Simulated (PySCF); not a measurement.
Gas-phase reaction: 4 ICl + SiCl₂ ⇌ SiI₄ + 3 Cl₂

Method: PySCF energies plus ideal-gas RRHO corrections (1 bar). † marks an energy on the PBE0/def2-TZVP geometry and frequencies; other levels use their own. MP2 freezes the core. All species are closed-shell singlets. I: scalar-relativistic def2 core potential, no spin-orbit coupling. MP2 isn't extrapolated to the basis-set limit; its ΔH°(298 K) is -74.0 kJ in def2-SVP and -103.1 kJ in def2-TZVPP. The harmonic model lacks anharmonicity and excited electronic states, which grow with temperature; levels with a mode under 35 cm⁻¹ are left out. Soft modes under 120 cm⁻¹ make the harmonic entropy rough for SiI₄.

ΔH° and ΔS° at 298 K: MP2/def2-TZVPP† -103 kJ, -187 J/K; PBE0/def2-SVP† -45 kJ, -187 J/K; PBE0/def2-TZVP -54 kJ, -187 J/K; ωB97M-V/def2-TZVP† -37 kJ, -187 J/K.

Problem. With the heat capacities included, give log10 K (1 bar) at 500, 600, 800, 1600, 1800 K from MP2/def2-TZVPP†, PBE0/def2-SVP†, PBE0/def2-TZVP, ωB97M-V/def2-TZVP†.

Solution. 
```tsv
T (K)	MP2/def2-TZVPP†	PBE0/def2-SVP†	PBE0/def2-TZVP	ωB97M-V/def2-TZVP†
500	1.1	-5.0	-4.1	-5.9
600	-0.7	-5.7	-5.0	-6.5
800	-2.8	-6.6	-6.1	-7.2
1600	-5.9	-7.8	-7.5	-8.1
1800	-6.2	-7.9	-7.7	-8.2
```
